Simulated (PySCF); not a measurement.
Gas-phase reaction: 3 NH₃ + 4 C₂H₆ + 2 HCN = 5 (CH₃)₂NH

Energies from PySCF, thermal terms from the rigid-rotor harmonic-oscillator model, ideal gas at 1 bar. † marks an energy on the PBE0/def2-TZVP geometry and frequencies. All species are closed-shell singlets. The harmonic model lacks anharmonicity and excited electronic states, which grow with temperature; levels with a mode under 35 cm⁻¹ are left out. Internal rotation in C₂H₆, (CH₃)₂NH is treated as a harmonic vibration of one conformer, which makes the entropy rough.

ΔH° and ΔS° at 298 K: BLYP/def2-TZVP† 188 kJ, -533 J/K; M06-2X/def2-TZVP† 68 kJ, -533 J/K; PBE0/def2-QZVP† 47 kJ, -533 J/K; PBE0/def2-SVP† -45 kJ, -533 J/K; r2SCAN/def2-TZVP† 72 kJ, -533 J/K.

### Question
With the heat capacities included, give log10 K (1 bar) at 600, 1000, 1400, 1600, 1800 K from BLYP/def2-TZVP†, M06-2X/def2-TZVP†, PBE0/def2-QZVP†, PBE0/def2-SVP†, r2SCAN/def2-TZVP†.

### Answer
```json
[
 {"T (K)": "600", "BLYP/def2-TZVP†": "-44.5", "M06-2X/def2-TZVP†": "-34.0", "PBE0/def2-QZVP†": "-32.2", "PBE0/def2-SVP†": "-24.3", "r2SCAN/def2-TZVP†": "-34.4"},
 {"T (K)": "1000", "BLYP/def2-TZVP†": "-38.0", "M06-2X/def2-TZVP†": "-31.7", "PBE0/def2-QZVP†": "-30.6", "PBE0/def2-SVP†": "-25.9", "r2SCAN/def2-TZVP†": "-32.0"},
 {"T (K)": "1400", "BLYP/def2-TZVP†": "-35.0", "M06-2X/def2-TZVP†": "-30.5", "PBE0/def2-QZVP†": "-29.7", "PBE0/def2-SVP†": "-26.3", "r2SCAN/def2-TZVP†": "-30.7"},
 {"T (K)": "1600", "BLYP/def2-TZVP†": "-33.9", "M06-2X/def2-TZVP†": "-30.0", "PBE0/def2-QZVP†": "-29.3", "PBE0/def2-SVP†": "-26.3", "r2SCAN/def2-TZVP†": "-30.2"},
 {"T (K)": "1800", "BLYP/def2-TZVP†": "-33.1", "M06-2X/def2-TZVP†": "-29.6", "PBE0/def2-QZVP†": "-29.0", "PBE0/def2-SVP†": "-26.3", "r2SCAN/def2-TZVP†": "-29.7"}
]
```
